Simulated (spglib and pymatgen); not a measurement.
A powder of SrMnFeBiO$_{6}$ is trigonal.

Simulated powder pattern, Cu Kα1, λ = 1.54056 Å (kinematic, ideal powder, no thermal factors, no anomalous dispersion; the 18 strongest lines at most, above 1 %, up to 2θ = 90°):

```tsv
2θ (°)	I/Imax (%)
19.81	33
20.15	10
23.01	35
32.56	99
32.99	100
38.59	14
40.25	27
40.96	9.7
47.03	60
52.69	10
53.28	8.6
58.10	23
58.37	41
59.18	19
68.20	17
69.20	18
77.87	16
78.58	17
```

Index the lines and give the lattice centring and cell parameters.

Centring R, a = b = 5.4956 Å, c = 13.2085 Å, α = β = 90.00°, γ = 120.00°. Lines: 19.81° (1 0 -1 1), 20.15° (0003), 23.01° (0 1 -1 2), 32.56° (1 1 -2 0), 32.99° (1 0 -1 4), 38.59° (1 1 -2 3)+(2 -1 -1 3), 40.25° (2 0 -2 2), 40.96° (0006), 47.03° (0 2 -2 4), 52.69° (1 2 -3 2)+(3 -2 -1 2), 53.28° (1 1 -2 6)+(2 -1 -1 6), 58.10° (3 0 -3 0), 58.37° (3 -1 -2 4)+(2 1 -3 4), 59.18° (0 1 -1 8), 68.20° (2 2 -4 0), 69.20° (2 0 -2 8), 77.87° (4 -3 -1 4)+(1 3 -4 4), 78.58° (1 2 -3 8)+(3 -2 -1 8). The structure behind the pattern has space group R3, hexagonal axes (No. 146); the lines alone need not fix it.

Coordinates from mp-1218209 of the Materials Project (computed, not measured). (spglib and pymatgen; tolerance 0.01 Å.)
